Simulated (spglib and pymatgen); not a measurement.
**Tl: one structure**

The cell below is in an arbitrary setting: basis, origin, orientation and order of atoms are not standard.

```
Tl
1.0
   11.05054    -4.09396    11.70353
   -6.68718     4.52571    -4.42969
   -6.80378    -2.48552    -5.68800
Tl
6
Cartesian
  5.71155  -1.67947   7.48322
 -1.99163  -1.90030  -0.65649
  1.41385  -2.70938   3.53633
 -1.93333   1.60532  -0.02733
  1.47215   0.79623   4.16548
 -1.03393  -0.65938   2.42438
```

### Question
Reduce this cell to its standard setting and name the space group.

### Answer
Trigonal, point group -3m, Pearson symbol hR3; the primitive cell holds 3 atoms. Sites, in one of the equivalent choices of origin:

Space group R-3m, hexagonal axes (No. 166); a = b = 3.5621 Å, c = 24.7213 Å, α = β = 90.00°, γ = 120.00°

| atom | site | symmetry | x | y | z |
|---|---|---|---|---|---|
| Tl | 3a | -3m | 0.0000 | 0.0000 | 0.0000 |
| Tl | 6c | 3m | 0.0000 | 0.0000 | 0.2209 |

Coordinates from mp-972351 of the Materials Project (computed, not measured). (spglib and pymatgen; tolerance 0.01 Å.)
